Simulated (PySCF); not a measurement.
Gas-phase reaction: H₃SiOCH₃ + CO₂ = vinylsilane + 3 O

Energies from PySCF, thermal terms from the rigid-rotor harmonic-oscillator model, ideal gas at 1 bar. † marks an energy on the PBE0/def2-TZVP geometry and frequencies; other levels use their own. 6-31G* has spherical d functions here. Open shells (unrestricted): O (multiplicity 3); the rest are closed-shell singlets. Spin-orbit splitting is ignored; it lowers the true energy and changes the entropy of O.

ωB97X-V/def2-TZVP† gives ΔH°(298 K) = 1486 kJ.

Question: What do HF/def2-TZVP†, HF/6-31G*, PBE0/def2-QZVP† give?

Answer: HF/def2-TZVP†: 862 kJ; HF/6-31G*: 827 kJ; PBE0/def2-QZVP†: 1469 kJ. For scale, ΔH°(298 K) is 1486 kJ at this level, 1485 kJ at ωB97M-V/def2-TZVP†, and runs from 827 to 2667 kJ over the 20 levels computed.
